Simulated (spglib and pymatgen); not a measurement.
# Pb2CBr2O3 in P4/mbm

Space group P4/mbm (No. 127); a = b = 8.4797 Å, c = 9.2321 Å, α = β = γ = 90.00°

| atom | site | symmetry | x | y | z |
|---|---|---|---|---|---|
| Pb | 8k | ..m | 0.3364 | 0.1636 | 0.2507 |
| C | 4g | m.2m | 0.1758 | 0.3242 | 0.0000 |
| Br | 4e | 4.. | 0.0000 | 0.0000 | 0.2366 |
| Br | 4h | m.2m | 0.1502 | 0.3498 | 0.5000 |
| O | 4g | m.2m | 0.2860 | 0.2140 | 0.0000 |
| O | 8k | ..m | 0.1272 | 0.3728 | 0.1248 |

Decompose the zone-centre vibrations into irreducible representations and say which are IR or Raman active.

Point group 4/mmm, 32 atoms in the primitive cell, 96 modes. Γ = 8A1g + 6A2g + 5B1g + 7B2g + 11Eg + 3A1u + 8A2u + 7B1u + 2B2u + 14Eu. Acoustic: A2u + Eu. IR active: 7A2u + 13Eu. Raman active: 8A1g + 5B1g + 7B2g + 11Eg. Silent: 6A2g + 3A1u + 7B1u + 2B2u. (Labels as in phonopy's character tables, standard setting.)

State what symmetry allows for the dielectric, piezoelectric and elastic tensors.


| Property | Value |
|---|---|
| Point group | 4/mmm |
| Centre of inversion | yes |
| Chiral (Sohncke) group | no |
| Spontaneous polarisation | forbidden |
| Dielectric tensor | 2 independent; non-zero ε11, ε22, ε33 |
| Piezoelectric tensor | all zero |
| Elastic tensor | 6 independent; non-zero C11, C12, C13, C22, C23, C33, C44, C55, C66 |

(Cartesian frame: a along x, b in the xy plane; Voigt indices.)

Coordinates from mp-510633 of the Materials Project (computed, not measured). (spglib and pymatgen; tolerance 0.01 Å.)
